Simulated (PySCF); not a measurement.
SMILES FC(F)(F)c1ccc(-c2ccccc2)s1 at its GFN2-xTB optimised geometry (Å):

```
22

F      4.5007    -0.5494     1.0590
C      3.9733    -1.1932     0.0000
F      4.4712    -2.4385     0.0278
F      4.5007    -0.5986    -1.0879
C      2.4893    -1.1932     0.0000
C      1.6656    -2.2821     0.0017
C      0.3087    -1.9228     0.0001
C      0.0988    -0.5672    -0.0006
C     -1.1578     0.1571     0.0002
C     -2.3690    -0.5013    -0.2269
C     -3.5593     0.1993    -0.2190
C     -3.5679     1.5652     0.0122
C     -2.3728     2.2304     0.2335
C     -1.1804     1.5346     0.2274
S      1.6108     0.2912     0.0000
H      2.0257    -3.2951     0.0055
H     -0.4819    -2.6496     0.0124
H     -2.3775    -1.5623    -0.4204
H     -4.4872    -0.3237    -0.3972
H     -4.5007     2.1085     0.0177
H     -2.3708     3.2951     0.4124
H     -0.2503     2.0557     0.4043
```

Calculation: PBE/def2-SVP in PySCF. Cells within 0.4 Å of a nucleus heavier than hydrogen are left out (blank, or x).

Map of the deformation density (molecule minus spherical neutral atoms) (e/bohr³) on the plane z = 0.0 Å:

```
|222222222222222222222222222|
|222222222222222222222222222|
|222222222222222222222222222|
|222222222222222222222222222|
|222222222222222222222222222|
|222222222222222222222222222|
|222222221122222222222222222|
|222222113311222222222222222|
|222212113411112222222222222|
|222118357x52421222222222222|
|222225xx426x421222222222222|
|222211740028111132222222222|
|22221164002x1011x2112222222|
|222225x7548x7343x2111112222|
|22221323xx415x4216220012222|
|22221111341018400xx8xx01222|
|22222221231116x239342412222|
|2222222211114xx9x5111x42222|
|222222222221651275112x12222|
|222222222221111156122212222|
|222222222222222111122222222|
|222222222222222222222222222|
|222222222222222222222222222|
|222222222222222222222222222|
|222222222222222222222222222|
|222222222222222222222222222|
|222222222222222222222222222|
```
Scale: ten equal steps from -0.030 (start of '0') to 0.099 (end of '9'), in the order '0123456789'; x runs from -7.00 to 7.00, y from -7.00 (bottom) to 7.00 (top).
